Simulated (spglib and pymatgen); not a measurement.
Rb2CoF6 in I4/mmm

Space group I4/mmm (No. 139); a = b = 5.8798 Å, c = 8.5558 Å, α = β = γ = 90.00°

```
atom  site  symmetry       x       y       z
----  ----  --------  ------  ------  ------
Rb      4d      -4m2  0.0000  0.5000  0.2500
Co      2a     4/mmm  0.0000  0.0000  0.0000
F       8h      m.2m  0.2138  0.2138  0.0000
F       4e       4mm  0.0000  0.0000  0.2128
```

**Question.** Generate every atomic position in the conventional cell.

**Answer.** 18 atoms, in fractional coordinates:

```tsv
atom	x	y	z
Rb	0.0000	0.5000	0.2500
Rb	0.0000	0.5000	0.7500
Rb	0.5000	0.0000	0.2500
Rb	0.5000	0.0000	0.7500
Co	0.0000	0.0000	0.0000
Co	0.5000	0.5000	0.5000
F	0.2138	0.2138	0.0000
F	0.2138	0.7862	0.0000
F	0.2862	0.2862	0.5000
F	0.2862	0.7138	0.5000
F	0.7138	0.2862	0.5000
F	0.7138	0.7138	0.5000
F	0.7862	0.2138	0.0000
F	0.7862	0.7862	0.0000
F	0.0000	0.0000	0.2128
F	0.0000	0.0000	0.7872
F	0.5000	0.5000	0.2872
F	0.5000	0.5000	0.7128
```

Structure: Materials Project mp-560878, relaxed with DFT. (spglib and pymatgen; tolerance 0.01 Å.)
